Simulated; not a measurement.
C₃H₇O, charge +1, singlet, at a GFN2-xTB geometry of the parent state (a state made from the parent by changing its charge); CAM-B3LYP/STO-3G.

Here is a job for the program.
Input for the program:
```yaml
crystal:
  periodic: [false, false, false]
  atoms:
    - {symbol: C, position_ang: [1.91385627, -0.12087547, -0.14067622]}
    - {symbol: C, position_ang: [0.60381123, 0.52436598, -0.00077401]}
    - {symbol: C, position_ang: [-0.56157971, -0.50769357, -0.00198513]}
    - {symbol: O, position_ang: [-1.80806189, 0.09440323, 0.22006983]}
    - {symbol: H, position_ang: [2.37610994, -0.59093524, 0.70509010]}
    - {symbol: H, position_ang: [2.34317710, -0.28478900, -1.10961007]}
    - {symbol: H, position_ang: [0.53703291, 1.06628308, 0.94684874]}
    - {symbol: H, position_ang: [0.42814253, 1.22470035, -0.82289626]}
    - {symbol: H, position_ang: [-0.55334707, -1.05923986, -0.95218419]}
    - {symbol: H, position_ang: [-0.42328940, -1.21683942, 0.81617148]}
    - {symbol: H, position_ang: [-1.97985779, 0.73081272, -0.48336624]}
basis:
  gaussian:
    orbitals: STO-3G
hamiltonian:
  xc: cam_b3lyp
total_charge: 1
```

Q: Write the output that the program gives for this input, abridged.

A: 
```
Functional definition: CAM-B3LYP
380 factors; integrals over basis functions are off by at most 3.9e-5 eV
151 factors; integrals over basis functions are off by at most 2.6e-6 eV
mean field evaluation 1: about -5189.2230 eV, gradient 2.9e1 eV
mean field evaluation 2: about -5145.9584 eV, gradient 9.5e1 eV
mean field evaluation 4: about -5192.3787 eV, gradient 6.7e0 eV
mean field evaluation 8: about -5192.5891 eV, gradient 2.4e-1 eV
mean field evaluation 16: about -5192.5309 eV, gradient 4.3e-5 eV
mean field -5192.53085736 eV, -190.8219893840 hartree, gradient 6.7e-6 eV, S^2 0.000000; 0 other end points of the search recorded, 0 dependent functions left out
reference -5192.53095301 eV, -190.8219928994 hartree; 16, 16 occupied and 11, 11 virtual orbitals, 380 factors
Total energy: -5192.53095301 eV, -190.8219928994 hartree
```
